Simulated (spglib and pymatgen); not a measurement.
Space group P-62m (No. 189); a = b = 7.0189 Å, c = 4.1835 Å, α = β = 90.00°, γ = 120.00°

| atom | site | symmetry | x | y | z |
|---|---|---|---|---|---|
| Dy | 3g | m2m | 0.4183 | 0.4183 | 0.5000 |
| Si | 2c | -6.. | 0.3333 | 0.6667 | 0.0000 |
| Si | 1b | -62m | 0.0000 | 0.0000 | 0.5000 |
| Ag | 3f | m2m | 0.0000 | 0.2497 | 0.0000 |

### Question
List all atoms of the conventional cell.

### Answer
9 atoms, in fractional coordinates:

```
atom       x       y       z
----  ------  ------  ------
Dy    0.0000  0.5817  0.5000
Dy    0.4183  0.4183  0.5000
Dy    0.5817  0.0000  0.5000
Si    0.3333  0.6667  0.0000
Si    0.6667  0.3333  0.0000
Si    0.0000  0.0000  0.5000
Ag    0.0000  0.2497  0.0000
Ag    0.2497  0.0000  0.0000
Ag    0.7503  0.7503  0.0000
```

Coordinates from mp-1095130 of the Materials Project (computed, not measured). By spglib and pymatgen, symprec 0.01 Å.
